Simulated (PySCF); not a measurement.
Gas-phase reaction: 2 GaCl2 + Cl2 → 2 GaCl3

Energies from PySCF, thermal terms from the rigid-rotor harmonic-oscillator model, ideal gas at 1 bar. † marks an energy on the PBE0/def2-TZVP geometry and frequencies; other levels use their own. Open shells (unrestricted): GaCl2 (multiplicity 2); the rest are closed-shell singlets. B3LYP is the form with VWN-RPA correlation. Ga: all electrons, no relativistic terms. GaCl2: computed as isolated molecules; such fragments, hydroxides, amides, oligomers or adducts are transient or little studied in the gas. The harmonic model lacks anharmonicity and excited electronic states, which grow with temperature; levels with a mode under 35 cm⁻¹ are left out. Soft modes under 120 cm⁻¹ make the harmonic entropy rough for GaCl2.

ΔH° and ΔS° at 298 K: B3LYP/def2-TZVP† -529 kJ, -176 J/K; BLYP/def2-TZVP† -494 kJ, -176 J/K; PBE/def2-SVP -552 kJ, -177 J/K; PBE0/def2-QZVP† -552 kJ, -176 J/K; ωB97M-V/def2-TZVP† -575 kJ, -176 J/K.

**Question.** With the heat capacities included, give log10 K (1 bar) at 500, 600, 800, 1000, 1400 K from B3LYP/def2-TZVP†, BLYP/def2-TZVP†, PBE/def2-SVP, PBE0/def2-QZVP†, ωB97M-V/def2-TZVP†.

**Answer.** 
| T (K) | B3LYP/def2-TZVP† | BLYP/def2-TZVP† | PBE/def2-SVP | PBE0/def2-QZVP† | ωB97M-V/def2-TZVP† |
|---|---|---|---|---|---|
| 500 | 46.2 | 42.4 | 48.4 | 48.6 | 50.9 |
| 600 | 37.0 | 33.9 | 38.9 | 39.0 | 41.0 |
| 800 | 25.5 | 23.2 | 27.0 | 27.0 | 28.5 |
| 1000 | 18.7 | 16.8 | 19.8 | 19.9 | 21.1 |
| 1400 | 11.0 | 9.6 | 11.7 | 11.8 | 12.7 |
